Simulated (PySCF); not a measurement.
Gas-phase reaction: 5 GeHCl + GeH₃Cl = Ge₃H₈ + 3 GeCl₂

Computed with PySCF and rigid-rotor harmonic-oscillator thermochemistry at 1 bar. † marks an energy on the PBE0/def2-TZVP geometry and frequencies; other levels use their own. MP2 freezes the core. 6-31G* has spherical d functions here. All species are closed-shell singlets. B3LYP is the form with VWN-RPA correlation. Ge: all electrons, no relativistic terms. GeHCl: computed as isolated molecules; such fragments, hydroxides, amides, oligomers or adducts are transient or little studied in the gas. MP2 isn't extrapolated to the basis-set limit; its ΔH°(298 K) is -504.6 kJ in def2-SVP and -527.6 kJ in def2-TZVPP. The harmonic model lacks anharmonicity and excited electronic states, which grow with temperature; levels with a mode under 35 cm⁻¹ are left out. Internal rotation in Ge₃H₈ is treated as a harmonic vibration of one conformer, which makes the entropy rough.

| level | ΔE electronic, kJ | ΔH°(298 K), kJ | ΔS°(298 K), J/K | ΔG°(2000 K), kJ |
|---|---|---|---|---|
| B3LYP/def2-TZVP† | -454 | -432 | -313 | 141 |
| BLYP/def2-TZVP† | -433 | -410 | -313 | 162 |
| HF/6-31G* | -408 | -387 | -319 | 198 |
| M06-2X/def2-TZVP† | -473 | -451 | -313 | 122 |
| MP2/def2-SVP† | -527 | -505 | -313 | 68 |
| PBE0/def2-QZVP† | -512 | -490 | -313 | 83 |
| PBE0/def2-SVP† | -526 | -503 | -313 | 69 |
| ωB97M-V/def2-TZVP† | -487 | -464 | -313 | 108 |
ΔH° is lowest at MP2/def2-SVP† and highest at HF/6-31G*. No reference value is set beside these.
